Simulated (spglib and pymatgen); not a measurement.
Space group Pnma (No. 62); a = 7.160 Å, b = 4.450 Å, c = 7.744 Å, α = 90.00°, β = 90.00°, γ = 90.00°

```tsv
atom	site	symmetry	x	y	z
Dy	4c	.m.	0.0077	0.2500	0.6991
Al	4c	.m.	0.1752	0.2500	0.0779
Au	4c	.m.	0.2866	0.2500	0.4062
```

Question: Expand the sites to the full conventional cell.

Answer: 12 atoms, in fractional coordinates:

```csv
atom,x,y,z
Dy,0.0077,0.2500,0.6991
Dy,0.4923,0.7500,0.1991
Dy,0.5077,0.2500,0.8009
Dy,0.9923,0.7500,0.3009
Al,0.1752,0.2500,0.0779
Al,0.3248,0.7500,0.5779
Al,0.6752,0.2500,0.4221
Al,0.8248,0.7500,0.9221
Au,0.2134,0.7500,0.9062
Au,0.2866,0.2500,0.4062
Au,0.7134,0.7500,0.5938
Au,0.7866,0.2500,0.0938
```

Structure: Materials Project mp-1102191, relaxed with DFT. Worked out with spglib and pymatgen to 0.01 Å.
